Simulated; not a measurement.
# Minibands of CdSe/MgSe superlattices, part 2 of 3

Aim: gap, minibands and decay constants of CdSe/MgSe superlattices of several periods. The crystals are CdSe zinc blende(001) and MgSe zinc blende(001), on a common net of side 4.313 Å (-1.6 % and +1.7 % against typed lattice constants near PBE's). Layer spacings come from each crystal relaxed along the normal on that net, and the joins take bond lengths estimated from both crystals. The stacks are then relaxed. The first steps treat the bulk crystals alone. r2SCAN has lattice constants of its own, so the true strain differs.

r2SCAN DFT, plane waves, PAW files (the session's first sound run).

So far, gap on path (eV): step 3 (the bulk crystal and its band edges, strain -0.0162, crystal CdSe zinc …) 1.03; step 5 (the bulk crystal and its band edges, strain 0.0166, crystal MgSe zinc …) 3.15; step 7 (band edges of the superlattice, atomic layers of each crystal 6×6) 1.80.

## (8) Minibands and complex bands along the stacking, atomic layers of each crystal 6×6, gap between the searched band edges 1.79597 eV

This step: r2SCAN DFT, plane waves, PAW files; complex bands by layer matching along the plane's normal.

The whole cell is now the period, so open channels are minibands and Im kz is the decay through the stack.

Input file input.yaml:

```yaml
crystal:
  lattice:
    - [4.313, 0.0, 0.0]
    - [0.0, 4.313, 0.0]
    - [0.0, 0.0, 17.8635974778]
  atoms:
    - { symbol: Cd, position: [0.0, 0.0, 0.000710745] }
    - { symbol: Se, position: [0.5, 0.0, 0.0873161413] }
    - { symbol: Cd, position: [0.5, 0.5, 0.17388724] }
    - { symbol: Se, position: [0.0, 0.5, 0.260451583] }
    - { symbol: Cd, position: [0.0, 0.0, 0.3470842991] }
    - { symbol: Se, position: [0.5, 0.0, 0.4340336959] }
    - { symbol: Mg, position: [0.5, 0.5, 0.5134950025] }
    - { symbol: Se, position: [0.0, 0.5, 0.5936627275] }
    - { symbol: Mg, position: [0.0, 0.0, 0.6739080787] }
    - { symbol: Se, position: [0.5, 0.0, 0.7541378986] }
    - { symbol: Mg, position: [0.5, 0.5, 0.8343305026] }
    - { symbol: Se, position: [0.0, 0.5, 0.9138148511] }
kpoints:
  mp_grid: { grid: [6, 6, 2] }
scf:
  occupations: { method: fixed }
  max_iter: 120
hamiltonian:
  xc: r2scan
output:
  eigenvalues: true
  transmission:
    leads: [[0, 0]]
    kpoints: [[0.0, 0.0], [0.5, 0.0]]
    e_range: [-1.5, 3.3]
    de: 0.07
```

On the command line:

```bash
$ dft run input.yaml --threads 4 --pin off --max-ram 10240MiB --backend cpu --events-out ev --progress --plain --runs-dir out
```

The job ended after 88 s (4 threads of Arm Neoverse V1, shared host; peak memory 2.1 GiB).

This step gave:

- decay constant at the filling level, zone centre: 0.1506 Å⁻¹
- decay constant at the filling level, slowest listed point: 0.1506 Å⁻¹

Lower lead, k parallel (0, 0); values up to 1.009 1/Å, a degenerate pair printed once or twice; energies at which all values exceed this have no row. Table of Im kz of the slowest decaying states by energy, zero at the highest filled level on the SCF mesh:

```
energy (eV)  decay 1 (Å⁻¹)  decay 2 (Å⁻¹)  decay 3 (Å⁻¹)  decay 4 (Å⁻¹)
      -1.50         4.2e-4          0.965              -              -
      -1.29          0.922              -              -              -
      -1.15          0.899              -              -              -
      -0.94          0.868              -              -              -
      -0.73         0.0537         0.0560         0.0563          0.840
      -0.52         0.0536          0.814              -              -
      -0.38         0.0131          0.103          0.103          0.797
      -0.17          0.152          0.153          0.773              -
      -0.03         0.0572         0.0737         0.0738          0.757
       0.04         0.0810          0.142          0.142          0.749
       0.18          0.110          0.245          0.245          0.733
       0.39          0.134          0.320          0.709              -
       0.60          0.147          0.369          0.685              -
       0.81          0.151          0.406          0.661              -
       0.95          0.150          0.427          0.427          0.644
       1.16          0.142          0.452          0.452          0.619
       1.37          0.126          0.472          0.593          0.960
       1.58         0.0971          0.488          0.565          0.927
       1.72         0.0609          0.498          0.546          0.905
       1.93          0.509          0.517          0.870              -
       2.14         0.0385          0.485          0.518          0.518
       2.28         0.0634          0.462          0.523          0.523
       2.49         0.0698          0.425          0.528          0.528
       2.70          0.054          0.384          0.531          0.734
       2.91          0.336          0.533          0.533          0.693
       3.05          0.299          0.533          0.533          0.665
       3.26          0.229          0.532          0.532          0.619
```

Lower lead, k parallel (0.5, 0); values up to 1.009 1/Å, a degenerate pair printed once or twice; energies at which all values exceed this have no row. Table of Im kz of the slowest decaying states by energy, zero at the highest filled level on the SCF mesh:

```
energy (eV)  decay 1 (Å⁻¹)  decay 2 (Å⁻¹)  decay 3 (Å⁻¹)  decay 4 (Å⁻¹)
     -1.430         0.0126         0.0208          0.778          0.871
     -1.220          0.688          0.754              -              -
     -1.010         0.0105          0.483          0.553              -
     -0.800          0.570          0.681              -              -
     -0.590         0.0254          0.101          0.316          0.668
     -0.380          0.144          0.177          0.541          0.710
     -0.170          0.194          0.223          0.636          0.779
     -0.030          0.217          0.245          0.670          0.803
      0.180          0.245          0.272          0.703          0.825
      0.390          0.265          0.293          0.724          0.839
      0.600          0.280          0.308          0.737          0.847
      0.810          0.290          0.320          0.746          0.850
      1.020          0.297          0.328          0.751          0.851
      1.230          0.301          0.333          0.753          0.849
      1.370          0.301          0.335          0.753          0.847
      1.580          0.299          0.335          0.751          0.841
      1.790          0.294          0.332          0.747          0.835
      2.000          0.286          0.327          0.741          0.827
      2.210          0.273          0.318          0.734          0.807
      2.420          0.256          0.305          0.726          0.782
      2.630          0.233          0.288          0.717          0.756
      2.770          0.214          0.274          0.710          0.738
      2.980          0.174          0.248          0.698          0.712
      3.190          0.104          0.210          0.685          0.685
```

At the listed wavevectors the last open channel is at -0.10 eV and the next at +1.86 eV on the grid. At +0.88 eV, the grid energy nearest the filling level (the middle of the gap on the SCF mesh), the slowest state at the listed wavevectors decays with κ = 0.151 Å⁻¹, its amplitude falling by e over 6.6 Å.

## (9) Relaxation, stack CdSe 2 / MgSe 8, atomic layers of each crystal 2×8

This step: r2SCAN DFT, plane waves, PAW files.

System of this step: CdSe (2) / MgSe (8). The cell holds 10 atoms: 1 Cd, 5 Se and 4 Mg. Its edges and angles: a = 4.313 Å, b = 4.313 Å, c = 14.860 Å, α = 81.7°, β = 81.7°, γ = 90.0°. Regions: 0: CdSe, 2 atoms (1 Cd and 1 Se); 1: MgSe, 8 atoms (4 Mg and 4 Se). The structure's axis is c.

Input file input.yaml:

```yaml
crystal:
  lattice:
    - [4.313, 0.0, 0.0]
    - [0.0, 4.313, 0.0]
    - [2.1565, 2.1565, 14.5440345529]
  atoms:
    - { symbol: Cd, position: [0.0, 0.0, 0.0] }
    - { symbol: Se, position: [0.4468642002, -0.0531357998, 0.1062715997] }
    - { symbol: Mg, position: [0.3965783064, 0.3965783064, 0.2068433873] }
    - { symbol: Se, position: [-0.152632735, 0.347367265, 0.30526547] }
    - { symbol: Mg, position: [-0.2018437764, -0.2018437764, 0.4036875528] }
    - { symbol: Se, position: [0.2489451822, -0.2510548178, 0.5021096355] }
    - { symbol: Mg, position: [0.1997341409, 0.1997341409, 0.6005317183] }
    - { symbol: Se, position: [-0.3494769005, 0.1505230995, 0.698953801] }
    - { symbol: Mg, position: [-0.3986879419, -0.3986879419, 0.7973758838] }
    - { symbol: Se, position: [0.0521010167, -0.4478989833, 0.8957979665] }
kpoints:
  mp_grid: { grid: [6, 6, 2] }
scf:
  occupations: { method: fixed }
  max_iter: 120
hamiltonian:
  xc: r2scan
output:
  eigenvalues: false
  forces: true
relax:
  f_tol: 0.02
  max_steps: 40
```

The job ended after 1.9 min (4 threads; peak memory 1.6 GiB; 7.3 min of CPU time).

Step by step:

```
step  energy less that of the first step (eV)  largest force component (eV/Å)
   1                                   0.0000                          0.2070
   2                                  -0.0048                          0.1261
   3                                  -0.0072                          0.0045
   4                                  -0.0072                          0.0043
```

The atoms that moved most (Å):

```
atom     dx     dy      dz  length
 Se2  0.000  0.000   0.032   0.032
 Cd1  0.000  0.000   0.024   0.024
Se10  0.000  0.000  -0.013   0.013
 Mg3  0.000  0.000  -0.011   0.011
 Se4  0.000  0.000  -0.010   0.010
 Mg5  0.000  0.000  -0.008   0.008
 Se6  0.000  0.000  -0.006   0.006
```

Numbers from this step:

```
free energy  : -43377.6702 eV
Fermi energy : 4.469 eV
```

The largest force component on a free atom ends at 0.0043 eV/Å.

## (10) Band edges of the superlattice, atomic layers of each crystal 2×8

Another period, with its own band edges.

Input file input.yaml:

```yaml
crystal:
  lattice:
    - [4.313, 0.0, 0.0]
    - [0.0, 4.313, 0.0]
    - [2.1565, 2.1565, 14.5440345529]
  atoms:
    - { symbol: Cd, position: [-0.0008371688, -0.0008382136, 0.0016752692] }
    - { symbol: Se, position: [0.4457477594, -0.0542522469, 0.1085053136] }
    - { symbol: Mg, position: [0.39695774, 0.396958083, 0.2060848814] }
    - { symbol: Se, position: [-0.1522840601, 0.3477159713, 0.3045683567] }
    - { symbol: Mg, position: [-0.2015755118, -0.2015752334, 0.4031506911] }
    - { symbol: Se, position: [0.2491631143, -0.2508364348, 0.501673592] }
    - { symbol: Mg, position: [0.1998895128, 0.1998905474, 0.6002199516] }
    - { symbol: Se, position: [-0.3493885496, 0.150611469, 0.6987761981] }
    - { symbol: Mg, position: [-0.3986413443, -0.3986418761, 0.7972827213] }
    - { symbol: Se, position: [0.0525500007, -0.4474505733, 0.89490004] }
kpoints:
  mp_grid: { grid: [6, 6, 2] }
  band_path: { path: [VBM, CBM], npoints: 24 }
scf:
  occupations: { method: fixed }
  max_iter: 120
hamiltonian:
  xc: r2scan
output:
  eigenvalues: true
  write_potential: true
  write_density: true
  volumetric_format: npy
```

Run time: 6.4 min. Hardware: 4 threads; peak memory 2.3 GiB; 25 min of CPU time.

This step gave:

* gap on the k-mesh: 2.621 eV
* gap on path: 2.621 eV, by band count; negative where bands overlap

Levels at VBM (eV): -7.51, -7.51, -7.34, -7.33, -7.24, -3.03, -2.70, -1.67, -1.41, -1.41, -1.34, -1.34, -1.34, -0.76, -0.76, -0.59, -0.58, -0.01, -0.01, 0.00, 2.62, 3.94, 4.08, 4.49, 4.77, 5.09, 5.13, 6.06, 6.15, 7.40, 7.40, 7.46.

The searched edges give 2.62 eV, as on the mesh.

For the gap on path, step 7 gave 1.80 eV; this run, with 10 atoms and atomic layers of each crystal 2×8, gives 2.62 eV.

## (11) Minibands and complex bands along the stacking, atomic layers of each crystal 2×8

This step: r2SCAN DFT, plane waves, PAW files; complex bands by layer matching along the plane's normal.

input.yaml: that of step 10 with these lines changed.

```diff
@@ -18,3 +18,2 @@
   mp_grid: { grid: [6, 6, 2] }
-  band_path: { path: [VBM, CBM], npoints: 24 }
 scf:
@@ -26,4 +25,6 @@
   eigenvalues: true
-  write_potential: true
-  write_density: true
-  volumetric_format: npy
+  transmission:
+    leads: [[0, 0]]
+    kpoints: [[0.0, 0.0], [0.5, 0.0]]
+    e_range: [-1.5, 4.12]
+    de: 0.08
```

Run time: 70 s. Hardware: 4 threads; peak memory 1.7 GiB; 4.6 min of CPU time.

This step gave:

```
decay constant at the filling level, zone centre          : 0.1933 Å⁻¹
decay constant at the filling level, slowest listed point : 0.1933 Å⁻¹
```

Lower lead, k parallel (0, 0); values up to 1.239 1/Å, a degenerate pair printed once or twice; energies at which all values exceed this have no row. The Im kz of the slowest decaying states by energy, zero at the highest filled level on the SCF mesh:

```
energy (eV)  decay 1 (Å⁻¹)  decay 2 (Å⁻¹)  decay 3 (Å⁻¹)  decay 4 (Å⁻¹)
    -1.5000         0.0418         0.0953         0.0961          0.787
    -1.2600           0.77              -              -              -
    -1.0200         0.0187         0.0191          0.753              -
    -0.7800          0.736              -              -              -
    -0.4600         0.0233          0.712           1.22              -
    -0.2200          0.125          0.126          0.694           1.19
     0.0200         0.0363          0.109          0.110          0.675
     0.2600          0.122          0.284          0.284          0.655
     0.5000          0.158          0.361          0.362          0.635
     0.7400          0.178          0.414          0.414          0.614
     0.9800          0.189          0.454          0.454          0.592
     1.2200          0.193          0.484          0.568           1.01
     1.4600          0.191          0.509          0.544          0.979
     1.7800          0.178          0.508          0.533          0.933
     2.0200          0.160          0.479          0.547          0.898
     2.2600          0.131          0.447          0.557          0.860
     2.5000         0.0801          0.412          0.565          0.822
     2.7400          0.373          0.570          0.570          0.781
     2.9800          0.328          0.573          0.573          0.738
     3.2200         0.0456          0.273          0.574          0.693
     3.4600         0.0495          0.202          0.573          0.573
     3.7800         0.0364          0.568          0.572           1.21
     4.0200         0.0277          0.512          0.562           1.19
```

Lower lead, k parallel (0.5, 0); values up to 1.239 1/Å, a degenerate pair printed once or twice; energies at which all values exceed this have no row. Table of Im kz of the slowest decaying states by energy, zero at the highest filled level on the SCF mesh:

```
energy (eV)  decay 1 (Å⁻¹)  decay 2 (Å⁻¹)  decay 3 (Å⁻¹)  decay 4 (Å⁻¹)
    -1.5000          0.903              -              -              -
    -1.2600          0.824              -              -              -
    -1.0200          0.712           1.24              -              -
    -0.7800        0.00378          0.429           1.19              -
    -0.4600         0.0337          0.604           1.14              -
    -0.2200          0.138          0.632           1.11              -
     0.0200          0.209          0.722           1.08              -
     0.2600          0.254          0.760           1.05              -
     0.5000          0.286          0.781           1.02              -
     0.7400          0.310          0.794          0.990              -
     0.9800          0.328          0.801          0.961              -
     1.2200          0.340          0.803          0.933              -
     1.4600          0.349          0.802          0.905              -
     1.7800          0.354          0.796          0.868              -
     2.0200          0.354          0.790          0.840              -
     2.2600          0.350          0.781          0.812              -
     2.5000          0.342          0.770          0.784              -
     2.7400          0.330          0.755          0.758              -
     2.9800          0.314          0.726          0.745              -
     3.2200          0.292          0.697          0.730              -
     3.4600          0.261          0.666          0.713              -
     3.7800          0.191          0.625          0.689              -
     4.0200          0.155          0.593          0.669              -
```

At the listed wavevectors the last open channel is at -0.06 eV and the next at +2.66 eV on the grid. At +1.30 eV, the grid energy nearest the filling level (the middle of the gap on the SCF mesh), the slowest state at the listed wavevectors decays with κ = 0.193 Å⁻¹, its amplitude falling by e over 5.2 Å.

## (12) Relaxation, stack CdSe 2 / MgSe 6, atomic layers of each crystal 2×6

This step: r2SCAN DFT, plane waves, PAW files.

System of this step: CdSe (2) / MgSe (6). The cell holds 8 atoms: 1 Cd, 4 Se and 3 Mg. Its edges and angles: a = 4.313 Å, b = 4.313 Å, c = 11.681 Å, α = 90.0°, β = 90.0°, γ = 90.0°. Regions: 0: CdSe, 2 atoms (1 Cd and 1 Se); 1: MgSe, 6 atoms (3 Mg and 3 Se). The structure's axis is c.

Input file input.yaml:

```yaml
crystal:
  lattice:
    - [4.313, 0.0, 0.0]
    - [0.0, 4.313, 0.0]
    - [0.0, 0.0, 11.6811262081]
  atoms:
    - { symbol: Cd, position: [0.0, 0.0, 0.0] }
    - { symbol: Se, position: [0.5, 0.0, 0.1323175343] }
    - { symbol: Mg, position: [0.5, 0.5, 0.2575382988] }
    - { symbol: Se, position: [0.0, 0.5, 0.3800824907] }
    - { symbol: Mg, position: [0.0, 0.0, 0.5026266827] }
    - { symbol: Se, position: [0.5, 0.0, 0.6251708746] }
    - { symbol: Mg, position: [0.5, 0.5, 0.7477150666] }
    - { symbol: Se, position: [0.0, 0.5, 0.8702592586] }
kpoints:
  mp_grid: { grid: [6, 6, 2] }
scf:
  occupations: { method: fixed }
  max_iter: 120
hamiltonian:
  xc: r2scan
output:
  eigenvalues: false
  forces: true
relax:
  f_tol: 0.02
  max_steps: 40
```

Run time: 53 s. Hardware: 4 threads; peak memory 1.1 GiB; 3.5 min of CPU time.

Step by step:

```
step  energy less that of the first step (eV)  largest force component (eV/Å)
   1                                   0.0000                          0.2072
   2                                  -0.0048                          0.1257
   3                                  -0.0071                          0.0039
   4                                  -0.0071                          0.0038
```

The run keeps the 4 symmetry operations that it works with, so distortions that break them were not tested.

The atoms that moved most (Å):

```
atom     dx     dy      dz  length
 Se2  0.000  0.000   0.031   0.031
 Cd1  0.000  0.000   0.023   0.023
 Se8  0.000  0.000  -0.015   0.015
 Mg3  0.000  0.000  -0.012   0.012
 Se4  0.000  0.000  -0.011   0.011
 Mg5  0.000  0.000  -0.008   0.008
 Se6  0.000  0.000  -0.005   0.005
```

The largest force component on a free atom ends at 0.0038 eV/Å.

## (13) Band edges of the superlattice, atomic layers of each crystal 2×6

Input file input.yaml:

```yaml
crystal:
  lattice:
    - [4.313, 0.0, 0.0]
    - [0.0, 4.313, 0.0]
    - [0.0, 0.0, 11.6811262081]
  atoms:
    - { symbol: Cd, position: [0.0, 0.0, 0.0019547094] }
    - { symbol: Se, position: [0.5, 0.0, 0.1349980655] }
    - { symbol: Mg, position: [0.5, 0.5, 0.2565331669] }
    - { symbol: Se, position: [0.0, 0.5, 0.379181198] }
    - { symbol: Mg, position: [0.0, 0.0, 0.501965377] }
    - { symbol: Se, position: [0.5, 0.0, 0.6247099573] }
    - { symbol: Mg, position: [0.5, 0.5, 0.7473959391] }
    - { symbol: Se, position: [0.0, 0.5, 0.8689717931] }
kpoints:
  mp_grid: { grid: [6, 6, 2] }
  band_path: { path: [VBM, CBM], npoints: 24 }
scf:
  occupations: { method: fixed }
  max_iter: 120
hamiltonian:
  xc: r2scan
output:
  eigenvalues: true
  write_potential: true
  write_density: true
  volumetric_format: npy
```

The job ended after 2.6 min (4 threads; peak memory 1.3 GiB).

The searched edges give 2.53 eV, as on the mesh.

Between step 7 and this run (8 atoms and atomic layers of each crystal 2×6) the value for the gap on path moves from 1.80 eV to 2.53 eV.

(Part 2 of 3 ends here.)

[Logs are printed without paths, hosts, clocks, repeated set-up lines and the standing remarks that a program may print on its own settings, such as how far it seeks lower states.]

[Hosts, paths, dates, database ids (printed as entryN), source tags and the programs' standing remarks are cut or masked in the printed files.]
